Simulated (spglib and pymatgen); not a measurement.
```cif
data_K3O6Tl3
_chemical_formula_sum 'K3 Tl3 O6'
_space_group_name_H-M_alt 'R-3m :H'
_space_group_IT_number 166
_space_group_name_Hall '-R 3 2"'
_cell_length_a 3.45352
_cell_length_b 3.45352
_cell_length_c 18.30672
_cell_angle_alpha 90.000
_cell_angle_beta 90.000
_cell_angle_gamma 120.000
loop_
_atom_site_label
_atom_site_type_symbol
_atom_site_symmetry_multiplicity
_atom_site_Wyckoff_symbol
_atom_site_fract_x
_atom_site_fract_y
_atom_site_fract_z
_atom_site_occupancy
K1 K 3 b 0.00000 0.00000 0.50000 1
Tl1 Tl 3 a 0.00000 0.00000 0.00000 1
O1 O 6 c 0.00000 0.00000 0.26792 1
```

Task: List the strongest reflections for neutron radiation (λ = 1.5401 Å).

Result: Simulated powder pattern, neutron, λ = 1.5401 Å (kinematic, ideal powder, no thermal factors, coherent scattering alone; the 30 strongest lines at most, above 1 %, up to 2θ = 90°):

```csv
2θ (°),d (Å),I/Imax (%),hkl
14.50,6.102,29,(0003)
29.24,3.051,1.1,(0006)
30.24,2.952,3.8,(1 0 -1 1)
35.83,2.504,100,(1 0 -1 4)
46.05,1.969,22,(1 0 -1 7)
50.14,1.817,41,(0 1 -1 8)
52.97,1.727,56,(1 1 -2 0)
55.22,1.662,14,(1 1 -2 3)
59.10,1.561,4.5,(1 0 -1 10)
60.63,1.526,5.8,(0 0 0 12)
61.65,1.503,1.8,(1 1 -2 6)
62.22,1.490,1.1,(0 2 -2 1)
63.95,1.454,19,(0 1 -1 11)
65.60,1.421,36,(0 2 -2 4)
71.60,1.316,2.8,(1 1 -2 9)
72.77,1.298,11,(0 2 -2 7)
74.37,1.274,2.4,(1 0 -1 13)
75.92,1.252,22,(2 0 -2 8)
78.24,1.220,5.1,(0 0 0 15)
79.99,1.198,8.5,(0 1 -1 14)
83.35,1.158,2.9,(0 2 -2 10)
84.68,1.143,23,(1 1 -2 12)
86.08,1.128,1.5,(2 1 -3 1)
87.62,1.112,13,(2 0 -2 11)
89.12,1.097,51,(2 1 -3 4)
```

The structure is the DFT-relaxed one (GGA, GGA+U or r2SCAN) of Materials Project entry mp-8175. By spglib and pymatgen, symprec 0.01 Å.
